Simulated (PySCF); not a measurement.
Gas-phase reaction: 4 InH + C4H10 (n-butane) → 4 InH3 + C4H2

Computed with PySCF (xtb for GFN2) and rigid-rotor harmonic-oscillator thermochemistry at 1 bar. † marks an energy on the PBE0/def2-TZVP geometry and frequencies; other levels use their own. MP2 and CCSD(T) freeze the core. All species are closed-shell singlets. B3LYP is the form with VWN-RPA correlation. In: scalar-relativistic def2 core potential, no spin-orbit coupling. InH, InH3: computed as isolated molecules; such fragments, hydroxides, amides, oligomers or adducts are transient or little studied in the gas. MP2 isn't extrapolated to the basis-set limit. CCSD(T) isn't extrapolated to the basis-set limit.

```csv
level,"ΔH°(298 K), kJ"
B3LYP/def2-TZVP†,601
CCSD(T)/def2-SVP†,592
GFN2-xTB,865
MP2/def2-SVP†,540
PBE/def2-SVP,626
PBE/def2-TZVP†,[?]
PBE0/def2-SVP†,[?]
PBE0/def2-TZVP,601
r2SCAN/def2-TZVP†,546
ωB97M-V/def2-TZVP†,[?]
ωB97X-V/def2-TZVP†,[?]
```

Task: Complete the blanks.

Result: 
- PBE/def2-TZVP†, ΔH°(298 K), kJ: 588
- PBE0/def2-SVP†, ΔH°(298 K), kJ: 643
- ωB97M-V/def2-TZVP†, ΔH°(298 K), kJ: 546
- ωB97X-V/def2-TZVP†, ΔH°(298 K), kJ: 549
